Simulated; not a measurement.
# 1T-TiSeTe monolayer in a perpendicular field, part 2 of 2

Aim: how the 1T-TiSeTe monolayer screens a field along its normal, and what the field does to its bands. A positive field points along +c.

Plane-wave DFT, PBE-D3(BJ), built-in PAW (set soft_1); PAW set soft_1.

So far. Step 2 (Relaxing the slab): The lattice constant a goes from 3.645 to 3.586 Å.

### Step 3. Atoms held, field 0

A sawtooth potential applies the field, turning back in the middle of the vacuum. With the dipole correction the typed value is the field outside the slab. The induced dipole is small, so the SCF threshold is tight.

The cell differs from the one that the last finished run ended in (c 38.034 → 21.309 Å).

Input file input.yaml:

```yaml
crystal:
  lattice:
    - [3.5864253492, 0.0, 0.0]
    - [-1.7932126746, 3.1059354612, 0.0]
    - [0.0, 0.0, 21.3085625595]
  atoms:
    - { symbol: Te, position: [0.6666666667, 0.3333333333, 0.4223654212] }
    - { symbol: Ti, position: [0.0, 0.0, 0.5099468687] }
    - { symbol: Se, position: [0.3333333333, 0.6666666667, 0.5776345788] }
kpoints:
  mp_grid: { grid: [18, 18, 1] }
  band_path:
    path: [[0, 0, 0], [0.5, 0, 0], [0.33333333, 0.33333333, 0], [0, 0, 0]]
    npoints: 16
hamiltonian:
  xc: pbe
  dispersion: d3bj
  pseudopotentials: { kind: paw, paw: { folder: soft_1 } }
scf:
  occupations: { method: fermi_dirac, width: 0.02585 }
  convergence: { dr2_threshold: 1.0e-10 }
efield:
  axis: 3
  dipole_correction: true
  ramp_position: 0.97
  ramp_width: 0.06
  amplitude: 0
output:
  dos: { projected: true, e_range: [-6, 5] }
  write_potential: true
  write_density: true
  volumetric_format: npy
  elf: true
```

On the command line:

```console
$ dft run input.yaml --threads 2 --pin off --max-ram 3072MiB --backend cpu --events-out ev --progress --plain --runs-dir out
```

Numbers of over 12 decimals in the logs are rounded to 6 here.

The log of the run:

```text
[...]
Crystal: 3 atoms, lattice volume = 237.360 Å³
Basis set: ecut = 420 eV, 4541 PW (Γ)
Bands: 27, of which v1, the nominal top of the filled ones, is band 22 counted from 1 (21 counted from 0)
Symmetry: 6 space group operations
[...]
k-points: 37 of 324 (time reversal used)
[...]
SCF iter   1: F=—  HF=-14952.988923 eV  |F-HF|=—  |Δ(HF+E_count)|=         —  Δρ=1.88e-2  dr2=2.02e0  ethr=3.10e-3  p=-0.000 e·Å  D=-1.57e-7 V/Å  ΔV_dip=0.00 eV  dr2_dipole=1.35e-1  V_vac-E_F(+/−)=6.21/6.21 eV  ⟨swp⟩=10.2  Hψ=5402  notcnv=0
efield: sawtooth ramp at fractional position 0.9700 (set: `efield.ramp_position`, or a place that a band, a saddle search or an elastic batch's reference lends), width 0.0600; the density the first Hamiltonian is built on has a dipole p = -0.000 e·Å; the dipole correction subtracts the counter field D = -1.57e-7 V/Å, which shifts the + side's vacuum level by +0.00 eV against the − side's; the planar-averaged density in the ramp window peaks in size at 8.0e-6 e/Å³
[...]
SCF iter   2: F=—  HF=-14953.476595 eV  |F-HF|=—  |Δ(HF+E_count)|=   4.88e-1  Δρ=1.81e-2  dr2=6.38e0  ethr=3.10e-3  p=-0.121 e·Å  D=-9.21e-2 V/Å  ΔV_dip=1.96 eV  dr2_dipole=7.74e-1  V_vac-E_F(+/−)=4.14/2.18 eV  ⟨swp⟩=5.0  Hψ=2910  notcnv=0  defer=7  recentre
[...]
SCF iter  11: F=-14952.558026 eV  HF=-14952.558026 eV  |F-HF|=4.73e-11  |Δ(HF+E_count)|=  5.40e-10  Δρ=1.24e-7  dr2=3.32e-11  ethr=1.00e-12  p=-0.015 e·Å  D=-1.14e-2 V/Å  ΔV_dip=0.24 eV  dr2_dipole=3.70e-12  V_vac-E_F(+/−)=4.94/4.70 eV  ⟨swp⟩=5.3  Hψ=2947  notcnv=0
SCF 1 converged in 11 iterations: F = -14952.558026 eV  dr2 = 3.32e-11
[...]
NSCF: frozen V_eff on 49 k-points
efield: sawtooth ramp at fractional position 0.9700 (kept from the solve that this one continues, or follows in the run), width 0.0600; the density the first Hamiltonian is built on has a dipole p = -0.015 e·Å; the dipole correction subtracts the counter field D = -1.14e-2 V/Å, which shifts the + side's vacuum level by +0.24 eV against the − side's; the planar-averaged density in the ramp window peaks in size at 8.0e-6 e/Å³
[...]
SCF converged after 11 iterations
Free energy (F): -14952.558026 eV
[...]
Internal energy: -14952.554837 eV  (E = F + TS)
E sigma→0 (E₀):  -14952.556432 eV
Entropy (-TS):   -0.003189 eV (-1.063 meV/atom)
Fermi energy:    -0.293292 eV
Dipole field:    D = -0.011389 V/Å  (p = -0.014940 e·Å, saw-weighted, corrected)
Work function:   Φ+ = 4.9417 eV   Φ− = 4.6990 eV
Levels:          The Fermi level and band energies are counted from a zero that moves with the ramp; work functions are not
[...]
--- Band table (eV; the first three rows and the last of 37) ---
  k-point 0: bands = [... 18 lower, -2.4726, -2.2128, 0.0782, 0.0782, 0.4120, 0.7711, 0.7711, 3.1893, ... 1 higher]
  k-point 1: bands = [... 18 lower, -2.4687, -2.0309, -0.1299, -0.0441, 0.2985, 0.8591, 0.8688, 2.9480, ... 1 higher]
  k-point 2: bands = [... 18 lower, -2.4606, -1.8312, -0.7441, -0.2848, 0.2111, 0.9519, 1.0329, 2.4854, ... 1 higher]
  k-point 36: bands = [... 18 lower, -4.3155, -3.3167, -2.7129, -2.4950, 0.7811, 0.8448, 0.8870, 2.0922, ... 1 higher]
```

The job ended after 22 s (2 threads of Arm Neoverse V1, shared host; peak memory 0.6 GiB).

Numbers from this step:

* energy at zero smearing: -14952.5564 eV
* work function, upper face: 4.942 eV
* work function, lower face: 4.699 eV
* dipole along the normal: -0.01494 e·Å
* step between the vacuum levels: 0.2427 eV

Running mean over a fixed 2.5 Å (it still follows the layers) of the planar mean; the ramp of the sawtooth is left out. The electron's electrostatic potential energy less the Fermi level by z:

```tsv
z (Å)	electron's electrostatic potential energy less the Fermi level (eV)
3.0	4.70
3.5	4.70
4.0	4.70
4.5	4.70
5.0	4.69
5.5	4.68
6.0	4.63
6.5	4.42
7.0	3.54
7.5	1.46
8.0	-0.703
8.5	-2.90
9.0	-4.45
9.5	-6.04
10.0	-6.68
10.5	-6.80
11.0	-6.23
11.5	-5.85
12.0	-4.42
12.5	-1.92
13.0	0.365
13.5	2.11
14.0	3.53
14.5	4.58
15.0	4.86
15.5	4.92
16.0	4.94
16.5	4.94
17.0	4.94
17.5	4.94
18.0	4.94
```

The density of states has structure finer than the step of the table below, so its rows give means over 0.25 eV, whole bins alone (the curve runs from -6 to 1.99 eV). Peaks (eV: height): -4.150: 9.51, -2.830: 6.19, -2.420: 9.75, -2.170: 13.2, 1.110: 9.32, 1.280: 12.8, 1.500: 15.8.

The density of states by energy, zero at the Fermi level; means over each step:

energy (eV), density of states (states/eV a cell) and a bar:
```
    -5.50        0.0 
    -5.25        0.4 ##
    -5.00        0.9 ####
    -4.75        1.2 #####
    -4.50        2.2 #########
    -4.25        4.6 ###################
    -4.00        3.3 #############
    -3.75        1.7 #######
    -3.50        1.0 ####
    -3.25        1.9 ########
    -3.00        3.5 ##############
    -2.75        3.6 ##############
    -2.50        3.9 ################
    -2.25        4.8 ###################
    -2.00        3.6 ###############
    -1.75        2.6 ##########
    -1.50        3.0 ############
    -1.25        1.6 #######
    -1.00        1.3 #####
    -0.75        1.4 ######
    -0.50        0.8 ###
    -0.25        0.6 ##
     0.00        1.5 ######
     0.25        2.1 #########
     0.50        3.5 ##############
     0.75        1.0 ####
     1.00        1.7 #######
     1.25        7.4 ##############################
     1.50        6.9 ############################
     1.75        0.0
```

Projected DOS per atom over height of the atomic layer and energy from the Fermi level. Layers: Te Ti Se from below.

Ten even steps from '0' (0.00 states/eV) to '9' (4.86 states/eV), each cell a mean:
```
000
190
170
020
050
020
000
100
100
201
301
223
123
213
101
101
212
213
001
000
000
000
```
Columns: height of the atomic layer (Å) from 9 to 12.3 (not evenly spaced); rows upwards: energy from the Fermi level (eV) from -5.96 to 1.96.

Electronic bands along the path, in eV, zero at the Fermi level:

```tsv
point	band 19	band 20	band 21	band 22	band 23	band 24	band 25	band 26
Γ	-2.18	-1.92	0.37	0.37	0.71	1.06	1.06	3.48
halfway	-2.58	-2.19	-1.41	-0.51	0.18	1.27	1.44	2.41
M	-2.78	-2.39	-2.07	-0.74	-0.15	1.26	1.58	3.06
halfway	-2.94	-2.67	-2.16	-2.06	0.54	1.32	1.42	2.40
K	-4.02	-3.02	-2.42	-2.20	1.07	1.14	1.18	2.39
halfway	-2.91	-2.36	-1.55	-1.21	0.49	1.06	1.57	2.32
Γ	-2.18	-1.92	0.37	0.37	0.71	1.06	1.06	3.48
```

Electrostatic potential energy in the ca plane at fractional y = 0.000, with atoms of Ti within 0.2 Å of it. With pseudopotentials it is smooth inside the atoms' cores, unlike the true potential.

Values in eV, 5 rows by 16 columns, each cell a mean:
```
  4   4   4   4   3   2 -13 -30  -8   3   4   5   5   5   5   5
  4   4   4   4   2  -4  -2  -6  -2   1   4   5   5   5   5   5
  4   4   4   4   0 -10  -1   1  -3  -1   4   5   5   5   5   5
  4   4   4   4   2  -2  -4 -13  -2   2   4   5   5   5   5   5
  4   4   4   4   4   2 -16 -31 -10   3   4   5   5   5   5   5
```
Columns run along c (16.0 Å, from fractional 0.17 to 0.92 of the cell; values clipped at the 3rd and 97th percentile), rows up along a (3.6 Å). Atoms in or near the plane, at fractional coordinates: Ti at (0.51, 0.00).

Valence density in the ca plane at fractional y = 0.000, with atoms of Ti within 0.2 Å of it. It is the smooth field of the valence electrons, not physical close to the nuclei.

Ten steps, logarithmic in the rise over the least value, from '0' (0 e/Å³) to '9' (11 e/Å³), each cell a mean:
```
00000000000000111268984211000000000000000000
00000000000001122235653211000000000000000000
00000000000012222222222222100000000000000000
00000000000112333221122332210000000000000000
00000000000112333221122333210000000000000000
00000000000012333221122322100000000000000000
00000000000011222223432221100000000000000000
00000000000001112257874211000000000000000000
00000000000000111269985210000000000000000000
```
Columns run along c (16.0 Å, from fractional 0.17 to 0.92 of the cell), rows up along a (3.6 Å). Atoms in or near the plane, at fractional coordinates: Ti at (0.51, 0.00).

ELF in the ca plane at fractional y = 0.000, with atoms of Ti within 0.2 Å of it. It is the smooth field of the valence electrons, not physical close to the nuclei.

Values, 5 rows by 16 columns, each cell a mean:
```
0.00 0.00 0.00 0.00 0.00 0.03 0.17 0.29 0.42 0.51 0.19 0.10 0.01 0.00 0.00 0.00
0.00 0.00 0.00 0.00 0.02 0.24 0.56 0.58 0.30 0.29 0.65 0.45 0.08 0.00 0.00 0.00
0.00 0.00 0.00 0.00 0.04 0.40 0.66 0.55 0.43 0.48 0.73 0.62 0.15 0.01 0.00 0.00
0.00 0.00 0.00 0.00 0.01 0.16 0.46 0.54 0.28 0.27 0.54 0.34 0.05 0.00 0.00 0.00
0.00 0.00 0.00 0.00 0.00 0.02 0.10 0.21 0.46 0.57 0.12 0.06 0.01 0.00 0.00 0.00
```
Columns run along c (16.0 Å, from fractional 0.09 to 0.84 of the cell), rows up along a (3.6 Å). Atoms in or near the plane, at fractional coordinates: Ti at (0.51, 0.00).

The work function of the upper face is 4.94 eV.

### Step 4. Atoms held, field 0.1 V/Å

Changes to input.yaml since step 3:

```diff
@@ -24,7 +24,6 @@
   dipole_correction: true
-  ramp_position: 0.97
-  ramp_width: 0.06
-  amplitude: 0
+  ramp_position: 0.9484
+  ramp_width: 0.0948
+  amplitude: 0.1
 output:
-  dos: { projected: true, e_range: [-6, 5] }
   write_potential: true
@@ -32,2 +31 @@
   volumetric_format: npy
-  elf: true
```

The log of the run:

```text
[...]
Crystal: 3 atoms, lattice volume = 237.360 Å³
Basis set: ecut = 420 eV, 4541 PW (Γ)
Bands: 27, of which v1, the nominal top of the filled ones, is band 22 counted from 1 (21 counted from 0)
Symmetry: 6 space group operations
[...]
k-points: 37 of 324 (time reversal used)
[...]
k-point 0: bands = [... 18 lower, -2.4723, -2.2201, 0.0763, 0.0763, 0.4172, 0.7683, 0.7683, 3.1863, ... 1 higher]
  k-point 1: bands = [... 18 lower, -2.4684, -2.0372, -0.1320, -0.0462, 0.3008, 0.8593, 0.8661, 2.9455, ... 1 higher]
  k-point 2: bands = [... 18 lower, -2.4601, -1.8377, -0.7475, -0.2874, 0.2121, 0.9531, 1.0303, 2.4844, ... 1 higher]
  k-point 36: bands = [... 18 lower, -4.3216, -3.3176, -2.7056, -2.5072, 0.7792, 0.8407, 0.8838, 2.0899, ... 1 higher]
[key lines of the parts left out:]
SCF converged after 11 iterations
Free energy (F): -14952.558295 eV
Fermi energy:    -0.294481 eV
Dipole field:    D = 0.015496 V/Å  (p = 0.020327 e·Å, saw-weighted, corrected)
```

The job ended after 21 s (2 threads; peak memory 0.57 GiB).

The dipole is 0.0203 e·Å, 0.0353 e·Å from its value without field.

### Step 5. Atoms held, field -0.1 V/Å

Changes to input.yaml since step 4:

```diff
@@ -26,3 +26,3 @@
   ramp_width: 0.0948
-  amplitude: 0.1
+  amplitude: -0.1
 output:
```

The log of the run:

```text
[...]
Crystal: 3 atoms, lattice volume = 237.360 Å³
Basis set: ecut = 420 eV, 4541 PW (Γ)
Bands: 27, of which v1, the nominal top of the filled ones, is band 22 counted from 1 (21 counted from 0)
Symmetry: 6 space group operations
[...]
k-points: 37 of 324 (time reversal used)
[...]
k-point 0: bands = [... 18 lower, -2.4717, -2.2044, 0.0811, 0.0811, 0.4078, 0.7751, 0.7751, 3.1935, ... 1 higher]
  k-point 1: bands = [... 18 lower, -2.4679, -2.0236, -0.1266, -0.0409, 0.2973, 0.8599, 0.8727, 2.9511, ... 1 higher]
  k-point 2: bands = [... 18 lower, -2.4600, -1.8237, -0.7396, -0.2811, 0.2112, 0.9516, 1.0366, 2.4871, ... 1 higher]
  k-point 36: bands = [... 18 lower, -4.3083, -3.3146, -2.7192, -2.4818, 0.7841, 0.8500, 0.8914, 2.0955, ... 1 higher]
[key lines of the parts left out:]
SCF converged after 11 iterations
Free energy (F): -14952.561282 eV
Fermi energy:    -0.291004 eV
Dipole field:    D = -0.038252 V/Å  (p = -0.050177 e·Å, saw-weighted, corrected)
```

It took 21 s on 2 threads; peak memory 0.57 GiB; 41 s of CPU time.

The dipole is -0.0502 e·Å, -0.0352 e·Å from its value without field.

### Step 6. Response, atoms held

This step: plane-wave DFT, PBE-D3(BJ), built-in PAW (set soft_1); response to a field along the normal, atoms held; PAW set soft_1.

The dipoles give the slope, and the difference of two potentials shows where the field is screened.

Numbers from this step:

```yaml
equivalent_conductor_thickness_p_eps_0ae: 5.727 Å
distance_between_the_outer_atoms: 3.309 Å
```

Table of dipole of the cell by applied field:

```tsv
applied field (V/Å)	dipole of the cell (e·Å)
-0.1000	-0.0502
0.0000	-0.0149
0.1000	0.0203
```

Local field over the applied field, running mean. From the potentials at -0.1 and 0.1 V/Å; running mean over 2.5 Å. Local field over applied field against z:

```tsv
z (Å)	local field over applied field
4.14	0.999
4.59	0.996
5.03	0.991
5.48	0.978
5.92	0.948
6.36	0.887
6.81	0.781
7.25	0.640
7.69	0.486
8.14	0.331
8.58	0.191
9.03	0.0902
9.47	0.0460
9.91	0.0310
10.36	0.0219
10.95	0.0277
11.39	0.0450
11.84	0.0724
12.28	0.140
12.73	0.262
13.17	0.414
13.61	0.574
14.06	0.728
14.50	0.856
14.95	0.935
15.39	0.973
15.83	0.990
16.28	0.996
16.72	0.999
17.17	1.000
```

Electrons, planar mean, per unit field. The induced electron density by z:

```tsv
z (Å)	induced electron density (e/Å³ per V/Å)
4.14	5.6e-6
4.44	1.1e-5
4.88	3.0e-5
5.18	5.6e-5
5.62	1.4e-4
5.92	2.6e-4
6.21	4.5e-4
6.66	1.0e-3
6.95	0.00162
7.25	0.00244
7.69	0.00345
7.99	0.00310
8.43	0.00105
8.73	8.5e-4
9.03	8.2e-4
9.47	4.7e-4
9.77	1.5e-4
10.06	-7.1e-4
10.51	-6.4e-4
10.80	3.4e-4
11.25	6.1e-4
11.54	9.2e-5
11.84	-6.1e-4
12.28	-5.3e-4
12.58	-9.7e-4
12.87	-0.00234
13.32	-0.00378
13.61	-0.00318
14.06	-0.00172
14.35	-0.00102
14.65	-5.7e-4
15.09	-2.3e-4
15.39	-1.2e-4
15.69	-6.1e-5
16.13	-2.2e-5
16.43	-1.1e-5
16.87	-3.7e-6
17.17	-1.8e-6
```

By hand: between -0.1 and 0.1 V/Å the dipole changes by 0.07050 e·Å, a slope of 0.3525 e·Å²/V. A perfect conductor of thickness t has p = ε₀AEt, so t = 180.95 × 0.3525 / 11.139 = 5.73 Å (e/ε₀ = 180.95 V·Å, A in Å²).

The induced dipole is that of a conductor 5.73 Å thick.

### Step 7. Results

| Quantity | Value |
| --- | --- |
| gap without field | none |
| work function, upper face | 4.94 eV |
| step between the vacuum levels | 0.243 eV |
| equivalent conductor thickness, atoms held | 5.73 Å |

What this shows: The induced dipole equals that of a perfect conductor 5.73 Å thick, while the outer atoms lie 3.31 Å apart. The two faces differ: the vacuum level above lies 0.24 eV higher than the one below. There is no gap over 0.03 eV, with or without the field. The main runs have no spin polarisation; a magnetic state could lie lower and would change these results. Spin-orbit coupling is left out, which matters for the bands of elements this heavy.

[Logs are printed without paths, hosts, clocks, repeated set-up lines and the standing remarks that a program may print on its own settings, such as how far it seeks lower states.]

[Hosts, paths, dates, database ids (printed as entryN), source tags and the programs' standing remarks are cut or masked in the printed files.]

[Maps of the electrostatic potential energy from the program leave out the sawtooth potential of an applied field or a dipole correction, so their vacuum need not be flat; planar profiles and work functions include it.]

[The density of states shown here was stored with 400 of the rows of the run's finer table, so its peaks can read low, often by over a quarter, or be missed, and its means over a window can be off by a tenth or more.]
